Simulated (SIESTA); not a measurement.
SIESTA 5.4.2, DFT, PBE, numerical atomic orbitals DZP, PseudoDojo PBE standard norm-conserving (rewritten from UPF to PSML): SiO2 (from the phase in space group 98, mp-545719) (O8Si4), 12 atoms. Basis and mesh were picked for this test and aren't claimed converged.

```yaml
cell: 6.94, 6.94, 6.94 Å; 131.7, 131.7, 70.7°
task: scf
k mesh: 6×6×6
PAO.BasisSize: DZP
PAO.EnergyShift: 0.01 Ry
ElectronicTemperature: 300 K
MaxSCFIterations: 200
SCF.Mixer.Method: Pulay
SCF.Mixer.Weight: 0.25
SCF.Mixer.History: 6
SCF.DM.Tolerance: 0.0001
Diag.ParallelOverK: true
SolutionMethod: diagon (default)
Diag.Algorithm: Divide-and-Conquer (default)
SCF.Mix: Hamiltonian (default)
SCF.H.Tolerance: 0.001 eV (default)
SCF.Mixer.Variant: stable (default)
k-points (reference run): 132
basis orbitals (reference run): 156
electrons (reference run): 64
real-space mesh (reference run): 120×120×96
```

```xyz
12
Lattice="-2.8379 2.8379 5.6602 2.8379 -2.8379 5.6602 2.8379 2.8379 -5.6602" Properties=species:S:1:pos:R:3 pbc="T T T"
O     -1.2366     1.2366     5.6602
O      1.6013    -1.2366     2.8301
O      1.2366    -1.2366     5.6602
O      4.0745     1.2366     2.8301
O      0.0000     2.8379     4.1463
O      0.0000     0.0000     1.3162
O      0.0000     0.0000    10.0042
O      0.0000     2.8379     1.5139
Si     2.0511    -1.4189     7.0753
Si    -1.4190     2.0511     4.2452
Si     0.7868     4.2568     1.4151
Si     4.2569     0.7868    -1.4151
```

Differences are taken against the run with MeshCutoff = 1000 Ry; no run here is proven converged. One run each, on a shared machine, so no times are given.

Measured:

```tsv
setting	mesh	energy against the reference	difference in forces (largest component)	difference in pressure
the reference	120×120×96	—	—	—
MeshCutoff = 300 Ry	60×60×50	−0.56 meV/atom	5.3 meV/Å	0.077 GPa
MeshCutoff = 150 Ry	48×48×32	−38 meV/atom	38 meV/Å	0.70 GPa
MeshCutoff = 100 Ry	36×36×32	−42 meV/atom	140 meV/Å	1.0 GPa
```

### Question
Predict the row for MeshCutoff = 400 Ry.

### Answer
mesh: 80×80×60; energy against the reference: +0.40 meV/atom; difference in forces (largest component): 2.4 meV/Å; difference in pressure: 0.014 GPa. Total energies are compared here; the mesh comes in steps, so neighbouring cutoffs can share one.
